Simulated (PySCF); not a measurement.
Gas-phase reaction: CH3SiH2 + H + 2 CH2 = (CH3)3SiH

Energies from PySCF, thermal terms from the rigid-rotor harmonic-oscillator model, ideal gas at 1 bar. † marks an energy on the PBE0/def2-TZVP geometry and frequencies; other levels use their own. MP2 and CCSD(T) freeze the core. 6-31G* has spherical d functions here. Open shells (unrestricted): CH3SiH2 (multiplicity 2), H (multiplicity 2), CH2 (multiplicity 3); the rest are closed-shell singlets. B3LYP is the form with VWN-RPA correlation. CH3SiH2: computed as isolated molecules; such fragments, hydroxides, amides, oligomers or adducts are transient or little studied in the gas. MP2 isn't extrapolated to the basis-set limit; its ΔH°(298 K) is -1229.4 kJ in def2-SVP and -1283.8 kJ in def2-TZVPP. CCSD(T) isn't extrapolated to the basis-set limit. The harmonic model lacks anharmonicity and excited electronic states, which grow with temperature; levels with a mode under 35 cm⁻¹ are left out. Internal rotation in CH3SiH2, (CH3)3SiH is treated as a harmonic vibration of one conformer, which makes the entropy rough.

```
level              ΔE electronic, kJ  ΔH°(298 K), kJ  ΔS°(298 K), J/K  ΔG°(1600 K), kJ
-----------------  -----------------  --------------  ---------------  ---------------
B3LYP/6-31G*                   -1329           -1259             -442             -540
B3LYP/def2-TZVP†               -1317           -1248             -442             -530
CCSD(T)/def2-SVP†              -1286           -1217             -442             -499
HF/6-31G*                       -980            -906             -444             -180
MP2/def2-SVP†                  -1298           -1229             -442             -511
LDA/def2-TZVP†                 -1517           -1448             -442             -729
```
ΔH° is lowest at LDA/def2-TZVP† and highest at HF/6-31G*. No reference value is set beside these.
